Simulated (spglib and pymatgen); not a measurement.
Space group P2/c (No. 13); a = 4.879 Å, b = 5.830 Å, c = 5.185 Å, α = 90.00°, β = 90.86°, γ = 90.00°

| atom | site | symmetry | x | y | z |
|---|---|---|---|---|---|
| Nb | 2e | 2 | 0.0000 | 0.1793 | 0.2500 |
| In | 2f | 2 | 0.5000 | 0.6807 | 0.2500 |
| O | 4g | 1 | 0.2613 | 0.3829 | 0.4029 |
| O | 4g | 1 | 0.2161 | 0.1028 | 0.9367 |

Problem. Do the factor-group analysis of the Γ-point phonons.

Solution. Point group 2/m, 12 atoms in the primitive cell, 36 modes. Γ = 8Ag + 10Bg + 8Au + 10Bu. Acoustic: Au + 2Bu. IR active: 7Au + 8Bu. Raman active: 8Ag + 10Bg. Silent: none. (Labels as in phonopy's character tables, standard setting.)

Problem. State what symmetry allows for the dielectric, piezoelectric and elastic tensors.

Solution. 
* **Point group**: 2/m
* **Centre of inversion**: yes
* **Chiral (Sohncke) group**: no
* **Spontaneous polarisation**: forbidden
* **Dielectric tensor**: 4 independent; non-zero ε11, ε22, ε33, ε13
* **Piezoelectric tensor**: all zero
* **Elastic tensor**: 13 independent; non-zero C11, C12, C13, C15, C22, C23, C25, C33, C35, C44, C46, C55, C66

(Cartesian frame: b along y, a along x; Voigt indices.)

Coordinates from mp-9595 of the Materials Project (computed, not measured). Worked out with spglib and pymatgen to 0.01 Å.
